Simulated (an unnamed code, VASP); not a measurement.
# Cross-check of Ti2NOF (Ti2NOF MXene, 1 layer) between VASP and the unnamed code

Aim: how closely do two programs agree when they are given the same cell, functional and k mesh? Of the first pair: The structure shown is the start of the unnamed-code relaxation below; VASP solves that cell, so the two are compared at the walk's first step.

Program: the unnamed code. Level of theory: plane waves, with VASP 6.6.1 beside it; PBE. Results are calculated unless marked as measured.

### Step 1. The structure

The cell holds 5 atoms: 1 F, 2 Ti, 1 N and 1 O. Its edges and angles: a = 3.029 Å, b = 3.029 Å, c = 21.544 Å, α = 90.0°, β = 90.0°, γ = 120.0°. Vacuum lies along c.

Structure file:

```
F Ti N O
1.0
     3.02874    0.00000    0.00000
    -1.51437    2.62297    0.00000
     0.00000    0.00000   21.54411
F Ti N O
1 2 1 1
Direct
  0.33333 0.66667 0.39454
  0.66667 0.33333 0.44054
  0.33333 0.66667 0.55148
  0.00000 0.00000 0.49601
  0.66667 0.33333 0.60546
```

### Step 2. The unnamed code: relaxation, PBE

The unnamed code runs on its default PAW (the set named soft_2) files.

The two programs are compared at the cell with which this relaxation starts, whose forces are those of its first step.

input.yaml reads:

```yaml
crystal:
  lattice:
    - [3.02874, 0.0, 0.0]
    - [-1.51437, 2.6229657815, 0.0]
    - [0.0, 0.0, 21.5441138025]
  atoms:
    - { symbol: F, position: [0.3333333333, 0.6666666667, 0.3945393196] }
    - { symbol: Ti, position: [0.6666666667, 0.3333333333, 0.4405441371] }
    - { symbol: "N", position: [0.0, 0.0, 0.4960145139] }
    - { symbol: Ti, position: [0.3333333333, 0.6666666667, 0.5514848908] }
    - { symbol: O, position: [0.6666666667, 0.3333333333, 0.6054606804] }
kpoints:
  mp_grid: { grid: [12, 12, 1] }
hamiltonian:
  xc: pbe
scf:
  occupations: { method: fermi_dirac, width: 0.05 }
  convergence: { dr2_threshold: 1.0e-08 }
efield:
  axis: 3
  dipole_correction: true
  ramp_position: 0.97
  ramp_width: 0.04
relax:
  f_tol: 0.01
  cell: { fix: [c, alpha, beta] }
output:
  write_potential: true
  write_density: true
  volumetric_format: npy
```

Command:

```sh
$ dft run input.yaml --threads 4 --pin off --max-ram 8192MiB --backend cpu --events-out ev --progress --plain --runs-dir out
```

Numbers of over 12 decimals in the logs are rounded to 6 here.

Log:

```text
Warning: relax.cell: scf.convergence.dr2_threshold = 1e-8 eV is looser than the 5e-10 eV advised for a relaxation that steers and ends on the stress (1e-10 eV for each atom of the cell: 5). What an SCF threshold leaves in a stress goes as its square root, and in the free energy as the threshold itself, and one threshold admits the most on a small cell: [figures from the program's tests cut] Set scf.convergence.dr2_threshold to 5e-10 eV or tighter. The threshold is an SCF's pass mark: one that does not reach it within its budget of iterations ends unconverged, or closes short of it on a stop that the run arms, and scf.convergence.dr2_threshold's page says what that costs each kind of run
Engine: dft, aarch64-unknown-linux-gnu
Pseudopotentials: kind: paw
Pseudopotential: F, paw, valence charge 7, recommended cutoff 420 eV (normal), F.paw
Pseudopotential: Ti, paw, valence charge 12, recommended cutoff 420 eV (normal), Ti.paw
Pseudopotential: N, paw, valence charge 5, recommended cutoff 420 eV (normal), N.paw
Pseudopotential: O, paw, valence charge 6, recommended cutoff 420 eV (normal), O.paw
Functional definition: PBE
  parameter kappa = 0.804
  parameter beta = 0.066725
  exchange = pbe_x(kappa = kappa, mu = beta*pi^2/3)
  correlation = pbe_c(beta = beta)
Crystal: 5 atoms, lattice volume = 171.153 Å³
Basis set: ecut = 420 eV, 3313 PW (Γ), exchange–correlation on 48×48×300 points (8 copies of the dense FFT grid, shifted against one another)
Bands: 26, of which v1, the nominal top of the filled ones, is band 21 counted from 1 (20 counted from 0)
Symmetry: 6 space group operations
Space group: P3m1 (ITA 156), of the structure as read, at distance tolerance 5.6e-5 Å
k-points: 19 of 144 (time reversal used)
Non-local potential: F, projectors of the file, l = 0: 2, l = 1: 2, l = 2: 1
Non-local potential: Ti, projectors of the file, l = 0: 3, l = 1: 2, l = 2: 3, l = 3: 1
Non-local potential: N, projectors of the file, l = 0: 2, l = 1: 2, l = 2: 1
Non-local potential: O, projectors of the file, l = 0: 2, l = 1: 2, l = 2: 1
PAW form: soft (Blöchl's): semilocal exchange-correlation on the pseudo side does not see the compensation charge
PAW one-centre angular grid: F, 110 points (default); XC on 64 Gauss nodes
PAW one-centre angular grid: Ti, 590 points (default); XC on 64 Gauss nodes
PAW one-centre angular grid: N, 110 points (default); XC on 64 Gauss nodes
PAW one-centre angular grid: O, 110 points (default); XC on 64 Gauss nodes
Initial density: superposition of atomic densities (neutral atoms: chi_scale 0, normalization atom), corrected by the library's trained network
Initial wavefunctions: pseudopotential atomic-orbital guess
Functional: x = pbe(κ = 0.804, μ = 0.219515), c = pbe(β = 0.066725)
SCF iter   1: F=—  HF=-6765.168054 eV  |F-HF|=—  |Δ(HF+E_count)|=         —  Δρ=4.71e-3  dr2=1.07e-1  ethr=1.77e-3  p=-0.224 e·Å  D=-2.36e-1 V/Å  ΔV_dip=5.09 eV  dr2_dipole=9.36e-3  V_vac-E_F(+/−)=7.60/2.50 eV  ⟨swp⟩=6.6  Hψ=2438  notcnv=0
efield: sawtooth ramp at fractional position 0.9700 (set: `efield.ramp_position`, or a place that a band, a saddle search or an elastic batch's reference lends), width 0.0400; the density the first Hamiltonian is built on has a dipole p = -0.224 e·Å; the dipole correction subtracts the counter field D = -2.36e-1 V/Å, which shifts the + side's vacuum level by +5.09 eV against the − side's; the planar-averaged density in the ramp window peaks in size at 2.2e-5 e/Å³
preconditioner: auto → LDOS  [metal: Δε(μ)=0.051 eV  Ē_g=8.557 eV  σ=0.050 eV  W_gap=0.24  n_scr=14 (ndim 8)  ℏωp=13.9 eV  f_vac=0.677  D(μ)=2.57/eV (n_scr^D=10)  β→1.0]
SCF iter   2: F=—  HF=-6765.165522 eV  |F-HF|=—  |Δ(HF+E_count)|=   2.53e-3  Δρ=2.73e-3  dr2=1.54e-2  ethr=2.54e-4  p=-0.229 e·Å  D=-2.42e-1 V/Å  ΔV_dip=5.22 eV  dr2_dipole=1.98e-4  V_vac-E_F(+/−)=7.57/2.35 eV  ⟨swp⟩=3.2  Hψ=951  notcnv=0
SCF iter   3: F=—  HF=-6765.163517 eV  |F-HF|=—  |Δ(HF+E_count)|=   2.00e-3  Δρ=1.12e-3  dr2=3.70e-3  ethr=3.67e-5  p=-0.226 e·Å  D=-2.39e-1 V/Å  ΔV_dip=5.16 eV  dr2_dipole=9.38e-5  V_vac-E_F(+/−)=7.50/2.35 eV  ⟨swp⟩=2.3  Hψ=883  notcnv=0
SCF iter   4: F=—  HF=-6765.163211 eV  |F-HF|=—  |Δ(HF+E_count)|=   3.07e-4  Δρ=2.92e-4  dr2=3.03e-4  ethr=8.80e-6  p=-0.226 e·Å  D=-2.39e-1 V/Å  ΔV_dip=5.15 eV  dr2_dipole=3.00e-5  V_vac-E_F(+/−)=7.50/2.35 eV  ⟨swp⟩=2.4  Hψ=662  notcnv=0
SCF iter   5: F=—  HF=-6765.163203 eV  |F-HF|=—  |Δ(HF+E_count)|=   7.90e-6  Δρ=5.45e-5  dr2=4.38e-6  ethr=7.21e-7  p=-0.226 e·Å  D=-2.39e-1 V/Å  ΔV_dip=5.15 eV  dr2_dipole=2.07e-7  V_vac-E_F(+/−)=7.50/2.35 eV  ⟨swp⟩=2.0  Hψ=688  notcnv=0
[...]
SCF 7 converged in 5 iterations: F = -6765.993402 eV  dr2 = 7.01e-9
relax step   7: F+E_penalty+E_count = -6765.99340155 eV  Δ(F+E_penalty+E_count) = -9.249e-5 eV  max|allowed force component| = 7.114e-4 eV/Å  Δτ_max = 0.0009 Å  P = +0.005 GPa  Ω = 168.240 Å³  energy of the carried Pulay correction = +3.524e-3 eV  fix = [c, alpha, beta]  reactions: c +0.014 GPa  (5 SCF iters, accepted)
Initial wavefunctions: pseudopotential atomic-orbital guess (no wavefunctions were taken with the density)
iter 1 solved again at ethr=3.80e-7 eV; its pass at ethr=3.10e-3 eV (dr2=1.59e-4 eV) is discarded
SCF iter   1: F=—  HF=-6765.990109 eV  |F-HF|=—  |Δ(HF+E_count)|=         —  Δρ=8.88e-5  dr2=2.03e-6  ethr=3.80e-7  p=-0.064 e·Å  D=-6.89e-2 V/Å  ΔV_dip=1.49 eV  dr2_dipole=4.36e-9  V_vac-E_F(+/−)=6.00/4.51 eV  ⟨swp⟩=4.1  Hψ=4060  notcnv=0
efield: sawtooth ramp at fractional position 0.9700 (set: `efield.ramp_position`, or a place that a band, a saddle search or an elastic batch's reference lends), width 0.0400; the density the first Hamiltonian is built on has a dipole p = -0.064 e·Å; the dipole correction subtracts the counter field D = -6.89e-2 V/Å, which shifts the + side's vacuum level by +1.49 eV against the − side's; the planar-averaged density in the ramp window peaks in size at 4.1e-6 e/Å³
preconditioner: auto → LDOS  [metal: Δε(μ)=0.047 eV  Ē_g=8.575 eV  σ=0.050 eV  W_gap=0.22  n_scr=14 (ndim 8)  ℏωp=14.0 eV  f_vac=0.674  D(μ)=2.57/eV (n_scr^D=10)  β→1.0]
SCF iter   2: F=—  HF=-6765.990129 eV  |F-HF|=—  |Δ(HF+E_count)|=   2.03e-5  Δρ=4.80e-5  dr2=2.43e-6  ethr=4.84e-9  p=-0.064 e·Å  D=-6.89e-2 V/Å  ΔV_dip=1.48 eV  dr2_dipole=3.13e-8  V_vac-E_F(+/−)=6.00/4.51 eV  ⟨swp⟩=3.2  Hψ=1034  notcnv=0
SCF iter   3: F=—  HF=-6765.990128 eV  |F-HF|=—  |Δ(HF+E_count)|=   5.27e-7  Δρ=7.88e-6  dr2=6.14e-8  ethr=4.84e-9  p=-0.064 e·Å  D=-6.89e-2 V/Å  ΔV_dip=1.49 eV  dr2_dipole=2.76e-9  V_vac-E_F(+/−)=5.99/4.51 eV  ⟨swp⟩=2.0  Hψ=742  notcnv=0
SCF iter   4: F=-6765.990128 eV  HF=-6765.990128 eV  |F-HF|=2.76e-8  |Δ(HF+E_count)|=   5.56e-8  Δρ=1.63e-6  dr2=3.51e-9  ethr=2.38e-11  p=-0.064 e·Å  D=-6.89e-2 V/Å  ΔV_dip=1.48 eV  dr2_dipole=9.36e-11  V_vac-E_F(+/−)=6.00/4.51 eV  ⟨swp⟩=11.1  Hψ=4382  notcnv=0
SCF 8 converged in 4 iterations: F = -6765.990128 eV  dr2 = 3.51e-9
relax step   8: F+E_penalty+E_count = -6765.99012845 eV  Δ(F+E_penalty+E_count) = +3.273e-3 eV  max|allowed force component| = 6.515e-4 eV/Å  Δτ_max = 0.0000 Å  P = -0.027 GPa  Ω = 168.240 Å³  fix = [c, alpha, beta]  reactions: c -0.002 GPa  stress off target by 4.02e-2 GPa on what of the cell is left free  SCF on the basis re-selected at this cell (its energy is not comparable with the rows above)  (4 SCF iters)
basis re-selected at this cell: Δ(F+E_penalty+E_count) = +3.273e-3 eV, ΔP = -0.032 GPa vs the last step (what re-selecting the basis moved, of the pressure what is left beyond the Pulay correction that the steps carried, after the strain that the cell walked since its last selection, with what the two solves' SCF thresholds leave and, on support functions, any second-order correction that the steps lacked; it is no m [...]
WARN: The output density's exchange-correlation potential varies sharply where the density is thin. Do not read a vacuum level from v_tot or v_xc, or from such a field of the output density. On a cell that repeats whose density bears no net charge and no dipole along the vacuum's axis use v_es (v_loc + v_h of the components); under efield.dipole_correction with no amplitude use v_es + v_field, which holds any externa [...]
SCF converged after 4 iterations
Free energy (F): -6765.990128 eV
Harris-Foulkes:  -6765.990128 eV  (|F-HF|=2.76e-8)
Internal energy: -6765.969953 eV  (E = F + TS)
E sigma→0 (E₀):  -6765.980041 eV
Entropy (-TS):   -0.020176 eV (-4.035 meV/atom)
Fermi energy:    0.387207 eV
Dipole field:    D = -0.068912 V/Å  (p = -0.064071 e·Å, saw-weighted, corrected)
Work function:   Φ+ = 5.9949 eV   Φ− = 4.5102 eV
Levels:          The Fermi level and band energies are counted from a zero that moves with the ramp; work functions are not
--- Per-component energies (eV) ---
  E_band       = -849.350980
  E_kinetic    = 1060.909024
  E_local      = -42457.419128  (includes V_loc(G=0)·N_el)
  E_nonlocal   = 179.175276
  E_hartree    = 20673.835826
  E_xc         = -411.329437
  E_vxc        = -520.454834  (∫ρ·V_xc dr)
  E_paw        = -2579.192421  (= ΣΔE_a)
  E_vpaw       = -459.620855  (= ΣTr[D̂ρ^β])
  E_aug_tail   = 0.004824  (compensation charges beyond the density's cutoff)
  E_efield     = 0.002208  (sawtooth field / dipole correction)
  E_vefield    = 0.379633  (∫n·V_field dr)
  E_ewald      = 16768.043877
  E_smearing   = -0.020176  (= −TS)
  E_closure    = -0.000000  (closes the sum)
  Σ components = -6765.990128   (vs F -6765.990128, Δ=0.00e0)
--- Forces (eV/Å), atoms counted from 1 ---
  atom   1  F      0.00000000    -0.00000000    -0.00017218
  atom   2  Ti    -0.00000000     0.00000000     0.00041345
  atom   3  N      0.00000000    -0.00000000     0.00004968
  atom   4  Ti    -0.00000000     0.00000000     0.00036320
  atom   5  O      0.00000000     0.00000000    -0.00065085
  max |Σ_I F_I| component: 3.30e-6 eV/Å
--- Stress (GPa, compression-positive) ---
       -0.040245       0.000000       0.000000
        0.000000      -0.040245       0.000000
        0.000000       0.000000      -0.001540
  P = ⅓ Tr σ = -0.0273 GPa (-0.273 kbar)
--- Band table (eV; the first three rows and the last of 19) ---
  k-point 0: bands = [... 17 lower, -3.2621, -2.9349, -2.9349, 0.3324, 0.3324, 0.8268, 1.5330, 1.5330, ... 1 higher]
  k-point 1: bands = [... 17 lower, -3.4538, -3.0314, -2.9291, 0.2345, 0.4308, 0.8415, 1.5315, 1.6072, ... 1 higher]
  k-point 2: bands = [... 17 lower, -3.9874, -3.2467, -2.8842, -0.0117, 0.6965, 0.8778, 1.6010, 1.7844, ... 1 higher]
  k-point 18: bands = [... 17 lower, -4.7868, -3.6736, -3.2697, 0.7591, 0.9777, 1.3109, 1.8914, 2.1495, ... 1 higher]
--- Relaxed structure (7 steps of the walk, 6 accepted, 1 SCFs on fresh bases) ---
  F+E_penalty+E_count = -6765.99012845 eV   max|allowed force component| = 6.515e-4 eV/Å   (the final SCF, on the basis selected at the relaxed cell)
  cell:  # Å, volume = 168.2400 Å³
    - [3.002860, -9.577680192894158e-19, 0]
    - [-1.501430, 2.600553, 0]
    - [0, 0, 21.5441138025]
  atoms:
    - { symbol: F, position: [0.333333, 0.666667, 0.386787] }
    - { symbol: Ti, position: [0.666667, 0.333333, 0.445737] }
    - { symbol: N, position: [5.068775611838597e-19, 0, 0.497940] }
    - { symbol: Ti, position: [0.333333, 0.666667, 0.556867] }
    - { symbol: O, position: [0.666667, 0.333333, 0.600713] }
```

Run time: 17 s. Hardware: 4 threads of Arm Neoverse V2, shared host; peak memory 0.49 GiB.

[end of part 1 of 2]

[Lines on the potential files, build, host, timing and source positions are cut from VASP's logs without a mark.]

[Logs are printed without paths, hosts, clocks, repeated set-up lines and the standing remarks that a program may print on its own settings, such as how far it seeks lower states.]

[Hosts, paths, dates, database ids (printed as entryN), source tags and the programs' standing remarks are cut or masked in the printed files.]

[VASP runs that did not converge can be left out without a line of their own.]
